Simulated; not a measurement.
Worked example: self-consistent single point of a (001) slab of In (cut from a parent of space group no. 139; 4 atoms in the cell) in the unnamed code.

Method: PBE (plane waves, PAW; the unnamed code).

```
CELL_PARAMETERS angstrom
      3.25975     0.00000     0.00000
      0.00000     3.25975     0.00000
      0.00000     0.00000    21.44731
ATOMIC_POSITIONS crystal
  In 0.00000 0.00000 0.44213
  In 0.50000 0.50000 0.32638
  In 0.00000 0.00000 0.67362
  In 0.50000 0.50000 0.55787
```

Reference input (self-consistent single point, DFT, PBE, plane waves, default PAW files): basis.ecutwfc = 420 eV; kpoints.mp_grid.grid = 9 9 1; hamiltonian.xc = pbe; hamiltonian.pseudopotentials = {kind: paw} (the program's default PAW files); scf.occupations.method = fermi_dirac; scf.occupations.width = 0.1 eV. This run's input differs from it in these lines:

Input for the unnamed code:
```diff
@@ -11,3 +11,3 @@
 basis:
-  ecutwfc: 420.0 eV
+  ecutwfc: 630.0 eV
 kpoints:
```

Log, with long lists cut:

```
SCF iter   1: F=—  HF=-22391.048658 eV  |F-HF|=—  |Δ(HF+E_count)|=         —  Δρ=1.40e-3  dr2=4.98e-2  ethr=1.77e-3  ⟨swp⟩=6.7  Hψ=2045  notcnv=0
all-band conjugate gradients solve this SCF's bands
preconditioner: auto → LDOS
SCF iter   2: F=—  HF=-22391.040622 eV  |F-HF|=—  |Δ(HF+E_count)|=   8.04e-3  Δρ=1.07e-3  dr2=6.46e-3  ethr=9.58e-5  ⟨swp⟩=3.0  Hψ=1055  notcnv=0  defer=3
   [... lines left out ...]
SCF iter   4: F=—  HF=-22391.039377 eV  |F-HF|=—  |Δ(HF+E_count)|=   1.85e-4  Δρ=6.44e-5  dr2=8.80e-6  ethr=1.15e-6  ⟨swp⟩=2.0  Hψ=865  notcnv=0  defer=3
SCF iter   5: F=—  HF=-22391.039454 eV  |F-HF|=—  |Δ(HF+E_count)|=   7.66e-5  Δρ=2.85e-5  dr2=3.55e-6  ethr=1.69e-8  ⟨swp⟩=2.1  Hψ=885  notcnv=0  defer=2
SCF iter   6: F=—  HF=-22391.039453 eV  |F-HF|=—  |Δ(HF+E_count)|=   4.61e-7  Δρ=5.46e-6  dr2=1.29e-7  ethr=6.84e-9  ⟨swp⟩=2.0  Hψ=862  notcnv=0  defer=2
SCF iter   7: F=-22391.039454 eV  HF=-22391.039454 eV  |F-HF|=1.94e-9  |Δ(HF+E_count)|=   5.19e-8  Δρ=1.77e-6  dr2=7.64e-9  ethr=1.92e-10  ⟨swp⟩=8.3  Hψ=2214  notcnv=0
SCF 1 converged in 7 iterations: F = -22391.039454 eV  dr2 = 7.64e-9
Free energy (F): -22391.039454 eV
Internal energy: -22390.983677 eV  (E = F + TS)
E sigma→0 (E₀):  -22391.011565 eV
Entropy (-TS):   -0.055777 eV (-13.944 meV/atom)
Fermi energy:    2.751085 eV
--- Forces (eV/Å), atoms counted from 1 ---
  atom   1  In     0.00000000     0.00000000    -0.03895957
  atom   2  In     0.00000000     0.00000000    -0.05537349
  atom   3  In     0.00000000     0.00000000     0.05537349
  atom   4  In     0.00000000     0.00000000     0.03895957
--- Stress (GPa, compression-positive) ---
       -0.366024       0.000000       0.000000
        0.000000      -0.366024       0.000000
        0.000000       0.000000       0.357787
  P = ⅓ Tr σ = -0.1248 GPa (-1.248 kbar)
  The stress holds the Pulay correction. Without it, at fixed plane waves, as pw.x and ABINIT print it: P = -0.1256 GPa
```

The run converged in 7 iterations. Against the reference run the free energy drops by 1.3 meV/atom and the largest force moves little (0.056 to 0.055 eV/Å).

The starting cell has typed, rounded lattice constants, without a prior relaxation at this level. The slab is cut from that crystal, and its faces are unrelaxed. Its lattice was rescaled by up to half a per cent.
